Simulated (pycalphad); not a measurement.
Source of the numbers: pycalphad with the COST 507 light-alloy database (1999); pressure 1 atm. The data set is of 1999 and partly superseded. Phase fractions are per mole of atoms.

**Question.** Give the equilibrium state of Al-26.15Zn-5.315Sn (wt.%) at 580 K.

**Answer.** fcc, fraction 0.974, with 26.2 Zn, 0.05 Sn wt.%; liquid, fraction 0.026, with 25.6 Zn, 72.5 Sn wt.%.

**Question.** Give the equilibrium state of Al-26.15Zn-5.315Sn (wt.%) at 540 K.

**Answer.** fcc, fraction 0.969, with 25.3 Zn, 0.03 Sn wt.%; liquid, fraction 0.023, with 19.8 Zn, 79.2 Sn wt.%; hcp (Zn), fraction 0.009, with 99.17 Zn, 0.23 Sn wt.%.
